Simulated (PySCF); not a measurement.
Gas-phase reaction: 2 GaF + O₃ ⇌ Ga₂O + 2 FO

Computed with PySCF (xtb for GFN2) and rigid-rotor harmonic-oscillator thermochemistry at 1 bar. † marks an energy on the PBE0/def2-TZVP geometry and frequencies; other levels use their own. CCSD(T) freezes the core. Open shells (unrestricted): FO (multiplicity 2, electronic degeneracy 4); the rest are closed-shell singlets. GFN2 has no spin-polarisation term. Spin-orbit splitting is ignored; it lowers the true energy and changes the entropy of FO. B3LYP is the form with VWN-RPA correlation. Ga: all electrons, no relativistic terms. CCSD(T) isn't extrapolated to the basis-set limit; its ΔH°(298 K) is 403.7 kJ in def2-SVP and 419.8 kJ in def2-TZVPP. The harmonic model lacks anharmonicity and excited electronic states, which grow with temperature; levels with a mode under 35 cm⁻¹ are left out. Strong static correlation: O₃. Soft modes under 120 cm⁻¹ make the harmonic entropy rough for Ga₂O. Warning, large T1 diagnostic: O₃ (CCSD(T)/def2-TZVPP†).

ΔH° and ΔS° at 298 K: B3LYP/def2-TZVP† 404 kJ, 28 J/K; CCSD(T)/def2-TZVPP† 420 kJ, 28 J/K; GFN2-xTB 699 kJ, 15 J/K.

Question: With the heat capacities included, give log10 K (1 bar) at 500, 600, 800, 1800, 2500 K from B3LYP/def2-TZVP†, CCSD(T)/def2-TZVPP†, GFN2-xTB.

Answer: 
```json
[
 {"T (K)": "500", "B3LYP/def2-TZVP†": "-40.7", "CCSD(T)/def2-TZVPP†": "-42.3", "GFN2-xTB": "-72.2"},
 {"T (K)": "600", "B3LYP/def2-TZVP†": "-33.6", "CCSD(T)/def2-TZVPP†": "-35.0", "GFN2-xTB": "-60.0"},
 {"T (K)": "800", "B3LYP/def2-TZVP†": "-24.7", "CCSD(T)/def2-TZVPP†": "-25.8", "GFN2-xTB": "-44.7"},
 {"T (K)": "1800", "B3LYP/def2-TZVP†": "-9.9", "CCSD(T)/def2-TZVPP†": "-10.3", "GFN2-xTB": "-19.2"},
 {"T (K)": "2500", "B3LYP/def2-TZVP†": "-6.5", "CCSD(T)/def2-TZVPP†": "-6.8", "GFN2-xTB": "-13.4"}
]
```
